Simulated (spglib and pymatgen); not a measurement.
Space group P4/nmm, origin choice 1 (No. 129); a = b = 4.343 Å, c = 9.599 Å, α = β = γ = 90.00°

```json
[
 {"atom": "Nd", "site": "2c", "symmetry": "4mm", "x": "0.5000", "y": "0.0000", "z": "0.2747"},
 {"atom": "Sb", "site": "2a", "symmetry": "-4m2", "x": "0.0000", "y": "0.0000", "z": "0.0000"},
 {"atom": "Te", "site": "2c", "symmetry": "4mm", "x": "0.0000", "y": "0.5000", "z": "0.3753"}
]
```

Question: How many optical modes are there at Γ, of which symmetry, and which show in IR and Raman spectra?

Answer: Point group 4/mmm, 6 atoms in the primitive cell, 18 modes. Γ = 2A1g + B1g + 3Eg + 3A2u + 3Eu. Acoustic: A2u + Eu. IR active: 2A2u + 2Eu. Raman active: 2A1g + B1g + 3Eg. Silent: none. (Labels as in phonopy's character tables, standard setting.)

Coordinates from mp-1018814 of the Materials Project (computed, not measured). Analysis: spglib and pymatgen, 0.01 Å.
